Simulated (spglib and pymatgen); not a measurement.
A powder of Tm5In4 is hexagonal.

Simulated powder pattern, Cu Kα, λ = 1.54184 Å (kinematic, ideal powder, no thermal factors, no anomalous dispersion; the 18 strongest lines at most, above 1 %, up to 2θ = 90°):

| 2θ (°) | I/Imax (%) |
|---|---|
| 27.23 | 6.4 |
| 32.96 | 30 |
| 33.69 | 100 |
| 34.04 | 87 |
| 43.55 | 8.9 |
| 48.64 | 30 |
| 51.87 | 8.4 |
| 52.37 | 7.9 |
| 56.16 | 9.2 |
| 60.70 | 23 |
| 60.92 | 8.9 |
| 63.94 | 8.8 |
| 67.33 | 24 |
| 67.53 | 9.6 |
| 77.43 | 5.0 |
| 80.76 | 5.9 |
| 81.56 | 8.3 |
| 87.55 | 6.7 |

What lattice and cell parameters give these lines?

Centring P, a = b = 9.124 Å, c = 6.551 Å, α = β = 90.00°, γ = 120.00°. Lines: 27.23° (0002), 32.96° (2 1 -3 1), 33.69° (1 1 -2 2), 34.04° (3 0 -3 0), 43.55° (3 1 -4 1), 48.64° (2 2 -4 2), 51.87° (2 1 -3 3), 52.37° (3 2 -5 1), 56.16° (0004), 60.70° (4 1 -5 2), 60.92° (3 3 -6 0), 63.94° (4 2 -6 1), 67.33° (3 0 -3 4), 67.53° (5 1 -6 1), 77.43° (4 2 -6 3), 80.76° (5 1 -6 3), 81.56° (5 2 -7 2), 87.55° (3 3 -6 4). The structure behind the pattern has space group P6₃/mcm (No. 193); the lines alone need not fix it.

Structure: Materials Project mp-1208206, relaxed with DFT. (spglib and pymatgen; tolerance 0.01 Å.)
